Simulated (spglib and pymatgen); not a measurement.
Space group P6/mmm (No. 191); a = 5.6768 Å, b = 5.6768 Å, c = 3.7687 Å, α = 90.00°, β = 90.00°, γ = 120.00°

| atom | site | symmetry | x | y | z |
|---|---|---|---|---|---|
| La | 1a | 6/mmm | 0.0000 | 0.0000 | 0.0000 |
| Ga | 2c | -6m2 | 0.3333 | 0.6667 | 0.0000 |
| Rh | 3g | mmm | 0.5000 | 0.5000 | 0.5000 |

In the conventional cell, repeated periodically, the Rh atom at (0.5000, 0.5000, 0.5000) of the first cell is replaced by Sc; no atom relaxes.

What space group results, and how do the sites split?

Orthorhombic, point group mmm (order 8, from 24), Pearson symbol oS12. Geometry alone; nothing is said of energy. Sites in one of the equivalent settings:

Space group Cmmm (No. 65); a = 5.677 Å, b = 9.832 Å, c = 3.769 Å, α = 90.00°, β = 90.00°, γ = 90.00°

| atom | site | symmetry | x | y | z |
|---|---|---|---|---|---|
| La | 2a | mmm | 0.0000 | 0.0000 | 0.0000 |
| Ga | 4i | m2m | 0.0000 | 0.3333 | 0.0000 |
| Rh | 4f | ..2/m | 0.2500 | 0.2500 | 0.5000 |
| Sc | 2c | mmm | 0.0000 | 0.5000 | 0.5000 |

Structure: Materials Project mp-1071252, relaxed with DFT. By spglib and pymatgen, symprec 0.01 Å.
